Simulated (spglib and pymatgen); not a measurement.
**CaIn in Pm-3m**

```cif
data_CaIn
_chemical_formula_sum 'Ca1 In1'
_space_group_name_H-M_alt 'Pm-3m'
_space_group_IT_number 221
_space_group_name_Hall '-P 4 2 3'
_cell_length_a 3.84337
_cell_length_b 3.84337
_cell_length_c 3.84337
_cell_angle_alpha 90.000
_cell_angle_beta 90.000
_cell_angle_gamma 90.000
loop_
_atom_site_label
_atom_site_type_symbol
_atom_site_symmetry_multiplicity
_atom_site_Wyckoff_symbol
_atom_site_fract_x
_atom_site_fract_y
_atom_site_fract_z
_atom_site_occupancy
Ca1 Ca 1 a 0.00000 0.00000 0.00000 1
In1 In 1 b 0.50000 0.50000 0.50000 1
```

Task: Decompose the zone-centre vibrations into irreducible representations and say which are IR or Raman active.

Result: Point group m-3m, 2 atoms in the primitive cell, 6 modes. Γ = 2T1u. Acoustic: T1u. IR active: T1u. Raman active: none. Silent: none. (Labels as in phonopy's character tables, standard setting.)

Structure: Materials Project mp-20263, relaxed with DFT. (spglib and pymatgen; tolerance 0.01 Å.)
